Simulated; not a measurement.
Input and output of a self-consistent single point for PbO (P4mm, 4 atoms in the cell) (unnamed code).

Computed with PBE (plane waves, PAW; the unnamed code).

The change in words: lattice scaled by 0.98; basis.ecutrho_ratio: default → 16. Reference geometry:
```yaml
crystal:
  lattice:
    - [3.99194, 0.00000, 0.00000]
    - [0.00000, 3.99194, 0.00000]
    - [0.00000, 0.00000, 5.03506]
  atoms:
    - { symbol: Pb, position: [0.50000, 0.00000, 0.77493] }
    - { symbol: Pb, position: [0.00000, 0.50000, 0.23500] }
    - { symbol: O, position: [0.50000, 0.50000, 0.00000] }
    - { symbol: O, position: [0.00000, 0.00000, 0.00000] }
```

Reference input (self-consistent single point, DFT, PBE, plane waves, default PAW files): basis.ecutwfc = 30.9 Ry; kpoints.mp_grid.grid = 6 6 5; hamiltonian.xc = pbe; hamiltonian.pseudopotentials = {kind: paw} (the program's default PAW files); scf.occupations.method = fermi_dirac; scf.occupations.width = 0.0015 Ry. This run's input differs from it in these lines:

Input for the unnamed code:
```diff
@@ -2,5 +2,5 @@
   lattice:
-    - [3.99194000, 0.00000000, 0.00000000]
-    - [0.00000000, 3.99194000, 0.00000000]
-    - [0.00000000, 0.00000000, 5.03506000]
+    - [3.91210100, 0.00000000, 0.00000000]
+    - [0.00000000, 3.91210100, 0.00000000]
+    - [0.00000000, 0.00000000, 4.93435900]
   atoms:
@@ -12,2 +12,3 @@
   ecutwfc: 30.9 Ry
+  ecutrho_ratio: 16
 kpoints:
```

Log, with long lists cut:

```
SCF iter   1: F=—  HF=-24946.795145 eV  |F-HF|=—  |Δ(HF+E_count)|=         —  Δρ=1.93e-3  dr2=2.11e-3  ethr=1.77e-3  ⟨swp⟩=6.3  Hψ=3325  notcnv=0
all-band conjugate gradients solve this SCF's bands
preconditioner: auto → Resta (q_TF=auto, 2.454 Å⁻¹)
SCF iter   2: F=—  HF=-24946.796318 eV  |F-HF|=—  |Δ(HF+E_count)|=   1.17e-3  Δρ=9.25e-4  dr2=3.23e-4  ethr=5.28e-6  ⟨swp⟩=2.3  Hψ=1706  notcnv=0
SCF iter   3: F=—  HF=-24946.796476 eV  |F-HF|=—  |Δ(HF+E_count)|=   1.57e-4  Δρ=2.35e-4  dr2=2.01e-5  ethr=8.07e-7  ⟨swp⟩=2.0  Hψ=1205  notcnv=0
SCF iter   4: F=—  HF=-24946.796504 eV  |F-HF|=—  |Δ(HF+E_count)|=   2.80e-5  Δρ=5.53e-5  dr2=1.78e-6  ethr=5.03e-8  ⟨swp⟩=2.7  Hψ=1244  notcnv=0
SCF iter   5: F=—  HF=-24946.796505 eV  |F-HF|=—  |Δ(HF+E_count)|=   9.49e-7  Δρ=3.61e-5  dr2=1.10e-6  ethr=4.45e-9  ⟨swp⟩=2.2  Hψ=1341  notcnv=0
SCF iter   6: F=-24946.796505 eV  HF=-24946.796505 eV  |F-HF|=2.73e-8  |Δ(HF+E_count)|=   5.56e-9  Δρ=8.92e-6  dr2=8.21e-8  ethr=2.50e-10  ⟨swp⟩=5.2  Hψ=3694  notcnv=0
SCF 1 converged in 6 iterations: F = -24946.796505 eV  dr2 = 8.21e-8
Free energy (F): -24946.796505 eV
Internal energy: -24946.796505 eV  (E = F + TS)
E sigma→0 (E₀):  -24946.796505 eV
Fermi energy:    10.050791 eV
--- Forces (eV/Å), atoms counted from 1 ---
  atom   1  Pb     0.00000000     0.00000000    -1.92552412
  atom   2  Pb    -0.00000000     0.00000000     1.44244506
  atom   3  O     -0.00000000     0.00000000     0.24150897
  atom   4  O      0.00000000     0.00000000     0.24150897
--- Stress (GPa, compression-positive) ---
       12.252041       0.000000       0.000000
        0.000000      12.252041       0.000000
        0.000000       0.000000      10.566151
  P = ⅓ Tr σ = 11.6901 GPa (116.901 kbar)
  The stress holds the Pulay correction. Without it, at fixed plane waves, as pw.x and ABINIT print it: P = 11.3712 GPa
```

The run converged in 6 iterations. Against the reference run the free energy goes up by 61.0 meV/atom, the pressure goes from 5.23 to 11.69 GPa, the largest force goes from 0.950 to 1.926 eV/Å and the gap on the mesh goes from 1.389 to 1.287 eV.

The starting cell has typed, rounded lattice constants, without a prior relaxation at this level. Its lattice was rescaled by up to half a per cent. One atom was moved a little off its site on purpose. For this run, on top of that: lattice scaled by 0.98. Spin-orbit coupling is off. Forces in this geometry exceed 1 eV/Å. The unnamed code's pressure includes its estimate of the finite-basis (Pulay) stress.
